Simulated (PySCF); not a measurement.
Gas-phase reaction: C2H5F + HF → 2 CH3F

Computed with PySCF (xtb for GFN2) and rigid-rotor harmonic-oscillator thermochemistry at 1 bar. † marks an energy on the PBE0/def2-TZVP geometry and frequencies; other levels use their own. MP2 and CCSD(T) freeze the core. All species are closed-shell singlets. MP2 isn't extrapolated to the basis-set limit. CCSD(T) isn't extrapolated to the basis-set limit.

```
level                ΔH°(298 K), kJ
-------------------  --------------
CCSD(T)/def2-TZVPP†               …
GFN2-xTB                          …
MP2/def2-TZVPP†                  79
PBE/def2-TZVP†                    …
r2SCAN/def2-TZVP†                62
ωB97M-V/def2-TZVP†               63
```

Problem. Fill in the missing entries.

Solution. 
- CCSD(T)/def2-TZVPP†, ΔH°(298 K), kJ: 72
- GFN2-xTB, ΔH°(298 K), kJ: -8
- PBE/def2-TZVP†, ΔH°(298 K), kJ: 60
